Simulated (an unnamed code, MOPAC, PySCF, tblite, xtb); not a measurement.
Scan of Li3, doublet: collinear Li-Li-Li surface. Scanned: first Li-Li distance and second Li-Li distance.

- GFN2-xTB, 300 K electronic temperature (tblite)
- UHF/def2-SVP (PySCF)
- FCI/cc-pVDZ = full CI/cc-pVDZ, frozen core (unnamed code)
- UHF/cc-pVDZ (unnamed code)
- MP2/cc-pVDZ = MP2 on UHF/cc-pVDZ, frozen core in the unnamed code
- CCSD/cc-pVDZ = CCSD on UHF/cc-pVDZ, frozen core (unnamed code)
- CCSD(T)/cc-pVDZ = CCSD(T) on UHF/cc-pVDZ, frozen core (unnamed code)
- UKS-CAM-B3LYP/cc-pVDZ = unnamed code with unrestricted CAM-B3LYP/cc-pVDZ
- UKS-PBE/cc-pVDZ = unrestricted PBE/cc-pVDZ run with the unnamed code
- PM7, unrestricted, heats of formation (MOPAC)
- PM3, unrestricted, heats of formation (MOPAC)
- GFN1-xTB (xtb)
- UKS-B3LYP/6-31G* = PySCF 2.14.0 with unrestricted B3LYP/6-31G*, spherical d
- UKS-B3LYP/3-21G = unrestricted B3LYP/3-21G (PySCF 2.14.0)
- UHF/LANL2DZ = unrestricted Hartree-Fock/LANL2DZ run with PySCF
- UKS-LDA (SVWN5)/6-31G* = PySCF with unrestricted LDA (SVWN5)/6-31G*, spherical d

Energies in kcal/mol at chosen points (x: first Li-Li distance (Å); y: second Li-Li distance (Å)), relative to x = 2.88, y = 2.85:

```csv
method,"(3.42, 2.27)","(3.13, 3.45)","(5.45, 3.10)","(2.47, 2.27)","(6.63, 6.51)","(2.64, 4.03)","(2.47, 2.65)"
GFN2-xTB,2.4,13.3,27.5,-7.7,88.1,12.3,-6.4
UHF,7.9,-1.5,0.8,15.0,5.5,1.2,6.8
FCI/cc-pVDZ,7.3,2.2,7.5,10.6,28.2,3.6,4.1
UHF/cc-pVDZ,6.4,-0.9,1.3,13.3,5.7,1.2,5.9
MP2/cc-pVDZ,10.2,2.0,6.7,14.6,17.6,4.1,6.4
CCSD/cc-pVDZ,7.3,2.1,6.8,11.1,27.3,3.3,4.3
CCSD(T)/cc-pVDZ,7.3,2.2,7.2,10.7,27.8,3.5,4.1
UKS-CAM-B3LYP/cc-pVDZ,7.5,3.2,9.2,9.4,27.6,4.6,3.3
UKS-PBE/cc-pVDZ,8.1,2.4,10.5,10.4,29.3,5.3,4.0
PM7,-3.1,5.5,7.9,-9.7,12.6,2.9,-5.8
PM3,2.2,4.4,7.5,-2.3,15.3,3.8,-2.1
GFN1-xTB,2.3,15.6,52.6,-12.5,142.0,18.7,-9.0
UKS-B3LYP/6-31G*,7.9,2.6,9.2,10.3,27.6,4.8,3.8
UKS-B3LYP/3-21G,8.5,3.1,9.8,10.4,29.0,5.4,3.7
UHF/LANL2DZ,7.3,-1.0,1.4,14.1,5.5,1.5,6.3
UKS-LDA (SVWN5)/6-31G*,8.2,2.4,11.0,10.3,32.9,5.5,4.0
```
